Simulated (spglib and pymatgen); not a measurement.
## Yb₂PbS₄ in Pnma

```cif
data_Pb4S16Yb8
_chemical_formula_sum 'Yb8 Pb4 S16'
_space_group_name_H-M_alt 'Pnma'
_space_group_IT_number 62
_space_group_name_Hall '-P 2ac 2n'
_cell_length_a 12.62558
_cell_length_b 4.03450
_cell_length_c 14.03292
_cell_angle_alpha 90.000
_cell_angle_beta 90.000
_cell_angle_gamma 90.000
loop_
_atom_site_label
_atom_site_type_symbol
_atom_site_symmetry_multiplicity
_atom_site_Wyckoff_symbol
_atom_site_fract_x
_atom_site_fract_y
_atom_site_fract_z
_atom_site_occupancy
Yb1 Yb 4 c 0.04581 0.25000 0.38499 1
Yb2 Yb 4 c 0.16179 0.25000 0.88513 1
Pb1 Pb 4 c 0.22050 0.25000 0.64443 1
S1 S 4 c 0.35134 0.25000 0.00275 1
S2 S 4 c 0.23485 0.25000 0.29072 1
S3 S 4 c 0.01328 0.25000 0.03638 1
S4 S 4 c 0.03227 0.25000 0.72491 1
```

Do the factor-group analysis of the Γ-point phonons.

Point group mmm, 28 atoms in the primitive cell, 84 modes. Γ = 14Ag + 7B1g + 14B2g + 7B3g + 7Au + 14B1u + 7B2u + 14B3u. Acoustic: B1u + B2u + B3u. IR active: 13B1u + 6B2u + 13B3u. Raman active: 14Ag + 7B1g + 14B2g + 7B3g. Silent: 7Au. (Labels as in phonopy's character tables, standard setting.)

Coordinates from mp-1192965 of the Materials Project (computed, not measured). Worked out with spglib and pymatgen to 0.01 Å.
